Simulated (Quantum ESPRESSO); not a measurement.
```
CELL_PARAMETERS angstrom
      3.95844     0.00000     0.00000
      0.00000     3.95844     0.00000
      0.00000     0.00000     5.14490
ATOMIC_POSITIONS crystal
  Na 0.00000 0.00000 0.00000
  Mg 0.50000 0.50000 0.50000
  Cl 0.50000 0.50000 0.00000
  F  0.00000 0.50000 0.50000
  F  0.50000 0.00000 0.50000
```
The cell was made here from a computed Materials Project entry: one of 3 F replaced by Cl, cell and atoms relaxed (PBE without dispersion, pw.x of a modified build of Quantum ESPRESSO, symmetry kept). The parent is NaMgF3 in Pm-3m; whether this form has been observed was not checked. The swapped cell is a model, not a known phase. Stability against distortions was not tested.

A lattice sum over point charges, one formal value an element (Na +1, Mg +2, F -1, Cl -1), with no Sternheimer factor, costs far less than a self-consistent run. Taken along the main axis of each site's self-consistent tensor, it gives:

```tsv
site	V along that axis, point charges (a.u.)
Na (atom 1)	0.005
Mg (atom 2)	0.043
Cl (atom 3)	0.021
F (atoms 4, 5)	0.119
```

How do the values of a PBE PAW density (pw.x of Quantum ESPRESSO, JTH datasets) with the all-electron reconstruction of Petrilli and co-workers compare?


| site | Vzz, PAW (a.u.) | PAW over point charges |
|---|---|---|
| Na | 0.090 | 17 |
| Mg | 0.326 | 7.6 |
| Cl | 0.293 | 14 |
| F | 0.560 | 4.7 |
  Cores are frozen. Against all-electron runs on small test molecules, this scheme's |Vzz| missed by −3 to −9 % on Cl, −6 to +4 % (−29 % in KF) on F. Na, Mg had no test against all-electron runs.
